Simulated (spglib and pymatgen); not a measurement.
An unreduced description of a crystal follows.

```
K4Ba2SnBi4
1.0
    3.39563    -8.79283   -10.53149
    6.80371    -5.10919    -0.26863
  -10.42274   -12.67179   -10.98270
Ba Bi K Sn
4 8 8 2
Direct
  0.51235   0.29115   0.40525
  0.51235   0.79145   0.36495
  0.95955   0.34225   0.91885
  0.06515   0.23665   0.36605
  0.51235   0.04395   0.07675
  0.92655   0.64415   0.08105
  0.51235   0.01095   0.54465
  0.51235   0.58185   0.69065
  0.09815   0.47255   0.49525
  0.93895   0.13545   0.26315
  0.51235   0.52075   0.21905
  0.08575   0.98865   0.68975
  0.08255   0.41575   0.17015
  0.94215   0.55615   0.74035
  0.51235   0.01145   0.73435
  0.94335   0.85855   0.40555
  0.51235   0.45695   0.03235
  0.08135   0.72055   0.83655
  0.94315   0.04295   0.59095
  0.08155   0.90455   0.02175
  0.51235   0.66415   0.54765
  0.51235   0.16945   0.21515
```

### Question
What is the symmetry of this crystal? Give space group, standard cell and sites.

### Answer
Monoclinic, point group m, Pearson symbol mS44; the primitive cell holds 22 atoms. Sites, in one of the equivalent choices of origin:

Space group Cm (No. 8); a = 19.7441 Å, b = 11.4984 Å, c = 8.5127 Å, α = γ = 90.00°, β = 91.10°

| atom | site | symmetry | x | y | z |
|---|---|---|---|---|---|
| K | 4b | 1 | 0.2388 | 0.2845 | 0.6276 |
| K | 4b | 1 | 0.4241 | 0.2846 | 0.8118 |
| K | 2a | m | 0.1501 | 0.0000 | 0.7950 |
| K | 4b | 1 | 0.0730 | 0.2149 | 0.3240 |
| K | 2a | m | 0.3521 | 0.5000 | 0.3495 |
| Ba | 2a | m | 0.0230 | 0.5000 | 0.6292 |
| Ba | 4b | 1 | 0.2602 | 0.2236 | 0.1275 |
| Ba | 2a | m | 0.4827 | 0.0000 | 0.1295 |
| Sn | 2a | m | 0.3329 | 0.0000 | 0.5075 |
| Sn | 2a | m | 0.1654 | 0.5000 | 0.0022 |
| Bi | 4b | 1 | 0.0942 | 0.2867 | 0.9001 |
| Bi | 2a | m | 0.3084 | 0.5000 | 0.9199 |
| Bi | 4b | 1 | 0.4059 | 0.2071 | 0.3964 |
| Bi | 2a | m | 0.1945 | 0.0000 | 0.3820 |
| Bi | 2a | m | 0.3368 | 0.0000 | 0.8588 |
| Bi | 2a | m | 0.1624 | 0.5000 | 0.3490 |

Coordinates from mp-1224198 of the Materials Project (computed, not measured). Worked out with spglib and pymatgen to 0.01 Å.
